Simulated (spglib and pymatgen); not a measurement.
Tb$_{2}$MnNiO$_{6}$: a form to analyse

Space group P2₁/c (No. 14); a = 5.2936 Å, b = 5.6057 Å, c = 9.2324 Å, α = 90.00°, β = 124.62°, γ = 90.00°

```csv
atom,site,symmetry,x,y,z
Tb,4e,1,0.2302,0.0700,0.2489
Mn,2b,-1,0.5000,0.5000,0.5000
Ni,2c,-1,0.0000,0.0000,0.5000
O,4e,1,0.7409,0.2925,0.0560
O,4e,1,0.3630,0.4656,0.2574
O,4e,1,0.1510,0.3110,0.4482
```

Compute the powder pattern for Fe Kα radiation (λ = 1.93735 Å).

Simulated powder pattern, Fe Kα, λ = 1.93735 Å (kinematic, ideal powder, no thermal factors, no anomalous dispersion; the 30 strongest lines at most, above 1 %, up to 2θ = 90°):

```csv
2θ (°),d (Å),I/Imax (%),hkl
29.15,3.849,35,(-1 1 1)
29.55,3.799,26,(002)
32.71,3.440,24,(110)
32.84,3.427,23,(-1 1 2)
40.44,2.803,36,(020)
41.89,2.710,100,(111)
42.09,2.697,99,(-1 1 3)
42.94,2.647,50,(-2 0 2)
43.23,2.630,31,(021)
50.87,2.255,9.4,(022)
52.81,2.178,10,(200)
53.15,2.165,10,(-2 0 4)
54.37,2.120,8.2,(112)
54.62,2.111,8.7,(-1 1 4)
60.45,1.924,32,(-2 2 2)
61.33,1.899,28,(004)
62.06,1.879,16,(023)
62.49,1.868,14,(-2 2 1)
62.64,1.863,14,(-2 2 3)
68.68,1.717,19,(130)
68.75,1.716,18,(-1 3 2)
76.06,1.572,15,(024)
77.48,1.548,11,(202)
77.82,1.542,21,(-3 1 1)
78.04,1.539,12,(-2 0 6)
78.22,1.536,5.8,(221)
78.23,1.535,20,(-3 1 5)
83.99,1.448,10.0,(132)
84.19,1.445,11,(-1 3 4)
89.31,1.378,9.2,(041)
```

Structure: Materials Project mp-573037, relaxed with DFT. (spglib and pymatgen; tolerance 0.01 Å.)
